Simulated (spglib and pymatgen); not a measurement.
Simulated powder pattern, Cu Kα1, λ = 1.54056 Å (kinematic, ideal powder, no thermal factors, no anomalous dispersion; the 14 strongest lines at most, above 1 %, up to 2θ = 90°):

```tsv
2θ (°)	I/Imax (%)
10.25	12
23.86	22
26.54	17
29.85	25
29.92	100
31.08	11
31.28	30
38.10	22
43.78	17
44.11	12
44.68	11
51.00	21
54.83	19
57.88	14
```

Q: To which candidate does the pattern belong?
A) KIO3, R3, hexagonal axes (No. 146), a = b = 6.3102 Å, c = 8.0370 Å, α = β = 90.00°, γ = 120.00°
B) AgIO3, Pbca (No. 61), a = 5.7148 Å, b = 5.9819 Å, c = 17.2487 Å, α = β = γ = 90.00°
C) Pb(IO3)2, P-1 (No. 2), a = 6.9517 Å, b = 7.0951 Å, c = 13.2374 Å, α = 85.56°, β = 86.41°, γ = 63.12°
D) Cs2I4O11, P6₃ (No. 173), a = b = 7.2862 Å, c = 13.7903 Å, α = β = 90.00°, γ = 120.00°

A: B, AgIO3, Pbca (No. 61), a = 5.7148 Å, b = 5.9819 Å, c = 17.2487 Å, α = β = γ = 90.00°

Other candidates: Cs2I4O11, DFT-relaxed, Materials Project mp-1196065; KIO3, DFT-relaxed, Materials Project mp-1223446; Pb(IO3)2, DFT-relaxed, Materials Project mp-1199242.

Structure: Materials Project mp-1202188, relaxed with DFT. Worked out with spglib and pymatgen to 0.01 Å.
